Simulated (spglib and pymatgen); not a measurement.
```yaml
crystal:
  lattice:
    - [7.51099, 0.00000, 0.00000]
    - [-3.75549, 6.50471, 0.00000]
    - [0.00000, 0.00000, 4.18671]
  atoms:
    - { symbol: Ce, position: [0.00000, 0.58089, 0.50000] }
    - { symbol: Ce, position: [0.58089, 0.00000, 0.50000] }
    - { symbol: Ce, position: [0.41911, 0.41911, 0.50000] }
    - { symbol: In, position: [0.75713, 0.75713, 0.00000] }
    - { symbol: In, position: [0.00000, 0.24287, 0.00000] }
    - { symbol: In, position: [0.24287, 0.00000, 0.00000] }
    - { symbol: Cu, position: [0.33333, 0.66667, 0.00000] }
    - { symbol: Cu, position: [0.66667, 0.33333, 0.00000] }
    - { symbol: Cu, position: [0.00000, 0.00000, 0.50000] }
```

Q: Compute the reciprocal basis b1, b2, b3 (a_i·b_j = 2π δ_ij).

A: rows in 1/Å:
```
0.8365  0.4830  0.0000
0.0000  0.9659  0.0000
0.0000  0.0000  1.5007
```

Zone volume 1.213 Å⁻³.

Q: How many irreducible k-points remain of a Γ-centred 4×4×6 mesh, with time reversal?

A: 16 of 96.

Q: Which high-symmetry points and path would a band plot use?

A: This is not unique; one that fits is the path of Hinuma et al. (seekpath, lattice type hP2): Γ–M, M–K, K–Γ, Γ–A, A–L, L–H, H–A, L–M, H–K.

| point | k1 | k2 | k3 |
|---|---|---|---|
| Γ | 0.0000 | 0.0000 | 0.0000 |
| M | 0.5000 | 0.0000 | 0.0000 |
| K | 0.3333 | 0.3333 | 0.0000 |
| A | 0.0000 | 0.0000 | 0.5000 |
| L | 0.5000 | 0.0000 | 0.5000 |
| H | 0.3333 | 0.3333 | 0.5000 |

The structure is the DFT-relaxed one (GGA, GGA+U or r2SCAN) of Materials Project entry mp-20665. Worked out with spglib and pymatgen to 0.01 Å.
